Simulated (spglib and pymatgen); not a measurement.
HoPt structure problem

The cell below is in an arbitrary setting: basis, origin, orientation and order of atoms are not standard.

```cif
data_Ho4Pt4
_chemical_formula_sum 'Ho4 Pt4'
_space_group_name_H-M_alt 'P 1'
_space_group_IT_number 1
_cell_length_a 6.95537
_cell_length_b 9.94725
_cell_length_c 8.28311
_cell_angle_alpha 33.623
_cell_angle_beta 32.891
_cell_angle_gamma 45.635
loop_
_space_group_symop_operation_xyz
  'x, y, z'
loop_
_atom_site_label
_atom_site_type_symbol
_atom_site_fract_x
_atom_site_fract_y
_atom_site_fract_z
_atom_site_occupancy
Ho1 Ho 0.18386 0.47570 0.13407 1
Ho2 Ho 0.81978 0.97570 0.13407 1
Ho3 Ho 0.31978 0.19494 0.91483 1
Ho4 Ho 0.68386 0.69494 0.91483 1
Pt1 Pt 0.04521 0.99052 0.61925 1
Pt2 Pt 0.95843 0.49052 0.61925 1
Pt3 Pt 0.54521 0.18012 0.42965 1
Pt4 Pt 0.45843 0.68012 0.42965 1
```

Question: What is the symmetry of this crystal? Give space group, standard cell and sites.

Answer: Orthorhombic, point group mmm, Pearson symbol oP8; the primitive cell holds 8 atoms. Sites, in one of the equivalent choices of origin:

Space group Pnma (No. 62); a = 6.955 Å, b = 4.498 Å, c = 5.508 Å, α = β = γ = 90.00°

| atom | site | symmetry | x | y | z |
|---|---|---|---|---|---|
| Ho | 4c | .m. | 0.1820 | 0.2500 | 0.1404 |
| Pt | 4c | .m. | 0.0434 | 0.2500 | 0.6552 |

The structure is the DFT-relaxed one (GGA, GGA+U or r2SCAN) of Materials Project entry mp-1079180. Worked out with spglib and pymatgen to 0.01 Å.
